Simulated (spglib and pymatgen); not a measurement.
# PrSiPt in I4₁md

Space group I4₁md (No. 109); a = b = 4.2375 Å, c = 14.4785 Å, α = β = γ = 90.00°

```
atom  site  symmetry       x       y       z
----  ----  --------  ------  ------  ------
Pr      4a      2mm.  0.0000  0.0000  0.2488
Si      4a      2mm.  0.0000  0.0000  0.6685
Pt      4a      2mm.  0.0000  0.0000  0.8367
```

Task: Expand the sites to the full conventional cell.

Result: 12 atoms, in fractional coordinates:

```tsv
atom	x	y	z
Pr	0.0000	0.0000	0.2488
Pr	0.0000	0.5000	0.4988
Pr	0.5000	0.0000	0.9988
Pr	0.5000	0.5000	0.7488
Si	0.0000	0.0000	0.6685
Si	0.0000	0.5000	0.9185
Si	0.5000	0.0000	0.4185
Si	0.5000	0.5000	0.1685
Pt	0.0000	0.0000	0.8367
Pt	0.0000	0.5000	0.0867
Pt	0.5000	0.0000	0.5867
Pt	0.5000	0.5000	0.3367
```

The structure is the DFT-relaxed one (GGA, GGA+U or r2SCAN) of Materials Project entry mp-1080386. By spglib and pymatgen, symprec 0.01 Å.
